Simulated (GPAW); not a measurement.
# Screening of a field by V2CCl2 MXene monolayer, part 2 of 2

Aim: the dipole that a field along the normal induces in V2CCl2 MXene monolayer.

GPAW 26.7.0; GPAW, PAW setups; layer in a repeated cell with vacuum, relaxation of atoms and in-plane cell (the session's first sound run).

So far. Step 4 (Field on): The dipole is now -0.0658 e Å, against 3.8e-4 in the run without a field. Step 5 (In a field): The dipole is now -0.0329 e Å, against 3.8e-4 in the run without a field.

### 8. Field on (continued)

Level of this step: GPAW, PAW setups; slab in vacuum (GPAW).

The electrostatic potential energy of an electron (without an applied field's), less the Fermi level, planar mean oscillates, so the rows of the table below give means over windows of 1.44 Å about each position, cut where the curve ends. Its maxima inside the range that stand out by 2 % of the span (Å: eV): 7.8: -3.26, 9.2: -10.8, 10.0: -10.8, 11.4: -3.60. Its minima: 7.0: -18.8, 8.7: -14.9, 9.6: -13.8, 10.6: -15.1, 12.2: -19.3.

Table of electrostatic potential energy of an electron (without an applied field's), less the Fermi level, planar mean by z; means over each step:

```tsv
z (Å)	electrostatic potential energy of an electron (without an applied field's), less the Fermi level, planar mean (eV)
0.72	5.00
2.16	5.05
3.60	5.05
5.04	4.90
6.48	-5.79
7.92	-7.98
9.36	-12.5
10.80	-10.2
12.24	-10.2
13.68	3.51
15.12	4.37
16.56	4.37
18.00	4.37
```

The dipole is now 0.0329 e Å, against 3.8e-4 in the run without a field.

### 9. Field on

Contents of run.py:

```python
import json
import numpy as np
from ase import Atoms
from gpaw import GPAW, PW
from gpaw.external import ConstantElectricField

slab = Atoms(
    ['Cl', 'V', 'C', 'V', 'Cl'],
    positions=[
        [0.00000, 1.84650, 7.00000],
        [1.59912, 0.92324, 8.68245],
        [0.00000, 0.00000, 9.61942],
        [0.00000, 1.84650, 10.55637],
        [1.59912, 0.92324, 12.23883]],
    cell=[[3.19822, 0.0, 0.0], [-1.59912, 2.76974, 0.0], [0.0, 0.0, 19.2388]],
    pbc=[True, True, False],
    magmoms=[0.0, 2.0, 0.0, 2.0, 0.0])

slab.calc = GPAW(mode=PW(500), xc='PBE', kpts={'size': (12, 12, 1), 'gamma': True},
                 occupations={'name': 'fermi-dirac', 'width': 0.05}, nbands='160%',
                 convergence={'density': 1e-05}, maxiter=200,
                 poissonsolver={'dipolelayer': 'xy'},
                 external=ConstantElectricField(0.2, [0, 0, 1]),
                 symmetry={'tolerance': 1e-3}, txt='slab.txt')
result = {}
energy = slab.get_potential_energy()
fermi = slab.calc.get_fermi_level()
v = slab.calc.get_electrostatic_potential().mean((0, 1)) - fermi
n = slab.calc.get_pseudo_density().mean((0, 1))
L = slab.cell[2, 2]
z = np.arange(len(v)) * L / len(v)
low, high = slab.positions[:, 2].min(), slab.positions[:, 2].max()
below, above = np.interp([low - 4.8, high + 4.8], z, v)
slopes = [np.interp(x, z, np.gradient(v, z)) for x in (low - 4.8, high + 4.8)]
eps = np.array([[slab.calc.get_eigenvalues(k, s) for k in range(len(slab.calc.get_ibz_k_points()))]
                for s in range(slab.calc.get_number_of_spins())]) - fermi
top, bottom = eps[eps < 0].max(), eps[eps > 0].min()
dipole = slab.get_dipole_moment()[2]
print(f'energy {energy:.4f} eV, Fermi level {fermi:.4f} eV, dipole {dipole:.5f} e A')
print(f'potential 4.8 A off the faces, from the Fermi level: lower {below:.4f} eV, upper {above:.4f} eV')
print(f'slope of the potential there: lower {slopes[0]:.5f}, upper {slopes[1]:.5f} eV/A')
print(f'nearest levels on the mesh: {top:.4f} and {bottom:.4f} eV')
print('magnetic moment', round(slab.get_magnetic_moment(), 3))
result.update(energy=energy, fermi=fermi, dipole=dipole, below=below, above=above, slopes=slopes, edges=[top, bottom],
              z=z.tolist(), v=v.tolist(), n=n.tolist(), positions=slab.positions.tolist(),
              forces=slab.get_forces(apply_constraint=False).tolist(), moments=slab.get_magnetic_moments().tolist())
json.dump(result, open('result.json', 'w'))
```

The run is started by

```sh
$ OMP_NUM_THREADS=1 OPENBLAS_NUM_THREADS=1 python run.py
```

The log of the run:

```text
energy -34.2704 eV, Fermi level 0.6318 eV, dipole 0.06578 e A
potential 4.8 A off the faces, from the Fermi level: lower 5.3834 eV, upper 4.0398 eV
slope of the potential there: lower 0.00003, upper -0.00004 eV/A
nearest levels on the mesh: -0.0034 and 0.0205 eV
magnetic moment 0.0
```

Run time: 20 min. Hardware: 1 thread of Arm Neoverse V1, shared host; peak memory 0.73 GiB.

The dipole is now 0.0658 e Å, against 3.8e-4 in the run without a field.

### 10. In a field

Edit run.py of step 9 so:

```diff
@@ -22,3 +22,3 @@
                  poissonsolver={'dipolelayer': 'xy'},
-                 external=ConstantElectricField(0.2, [0, 0, 1]),
+                 external=ConstantElectricField(0.3, [0, 0, 1]),
                  symmetry={'tolerance': 1e-3}, txt='slab.txt')
```

The log of the run:

```text
energy -34.2786 eV, Fermi level 0.6306 eV, dipole 0.09867 e A
potential 4.8 A off the faces, from the Fermi level: lower 5.7214 eV, upper 3.7059 eV
slope of the potential there: lower 0.00001, upper -0.00004 eV/A
nearest levels on the mesh: -0.0033 and 0.0205 eV
magnetic moment -0.0
```

The job ended after 22 min (1 thread; peak memory 0.73 GiB).

The electrostatic potential energy of an electron (without an applied field's), less the Fermi level, planar mean oscillates, so the rows of the table below give means over windows of 0.5 Å about each position, cut where the curve ends. Its maxima inside the range that stand out by 2 % of the span (Å: eV): 2.02: 5.72, 7.79: -2.92, 9.23: -10.7, 10.00: -10.9, 11.45: -3.94. Its minima: 7.02: -18.4, 8.75: -14.7, 9.62: -13.8, 10.58: -15.3, 12.22: -19.8.

The electrostatic potential energy of an electron (without an applied field's), less the Fermi level, planar mean by z; means over each step:

```tsv
z (Å)	electrostatic potential energy of an electron (without an applied field's), less the Fermi level, planar mean (eV)
0.0	5.08
0.5	5.66
1.0	5.72
1.5	5.72
2.0	5.72
2.5	5.72
3.0	5.72
3.5	5.72
4.0	5.72
4.5	5.71
5.0	5.65
5.5	5.36
6.0	3.78
6.5	-4.04
7.0	-16.0
7.5	-6.65
8.0	-4.77
8.5	-12.5
9.0	-12.5
9.5	-12.6
10.0	-11.7
10.5	-14.5
11.0	-9.08
11.5	-4.79
12.0	-14.3
12.5	-12.9
13.0	-0.463
13.5	2.97
14.0	3.58
14.5	3.68
15.0	3.70
15.5	3.71
16.0	3.71
16.5	3.71
17.0	3.71
17.5	3.71
18.0	3.71
18.5	3.71
19.0	3.98
```

The dipole is now 0.0987 e Å, against 3.8e-4 in the run without a field.

### 11. The series

The members are put on one axis.

This step: induced dipole against applied field (GPAW 26.7.0).

Table of dipole along the normal by field:

```tsv
field (V/Å)	dipole along the normal (e·Å)
-0.200	-0.0658
-0.100	-0.0329
-0.050	-0.0165
0.000	3.8e-4
0.050	0.0165
0.100	0.0329
0.200	0.0658
0.300	0.0987
```

### 12. Outcome

| Item | Value |
| --- | --- |
| work function, upper and lower face | 4.706 and 4.714 eV |
| dipole along the normal | 3.8e-4 e Å |
| induced dipole per field | 0.329 e Å per V/Å |
| out-of-plane polarisability per area, α/(ε0 A) | 6.72 Å |

**Reading.** The field induces 0.329 e Å per V/Å, a polarisable thickness α/(ε0 A) of 6.72 Å beside 5.24 Å between the outermost nuclei. A perfect conductor would give the distance between its two image planes; a dielectric of thickness t gives t(1 - 1/ε). The induced dipole is linear in the field over this range. The starting lattice was a guess from atomic radii; the relaxation moved it by 6 %. The small printed dipole stands for a step of -7.7 meV from the lower to the upper face, and the probes find -8.2 meV; values this small are near the numerical noise of both. One magnetic start was tried; another order may lie lower. The layer's cell and atoms come from the relaxation; spin-orbit coupling and temperature are left out.

[Logs are printed without paths, hosts, clocks, repeated set-up lines and the standing remarks that a program may print on its own settings, such as how far it seeks lower states.]

[Hosts, paths, dates, database ids (printed as entryN), source tags and the programs' standing remarks are cut or masked in the printed files.]
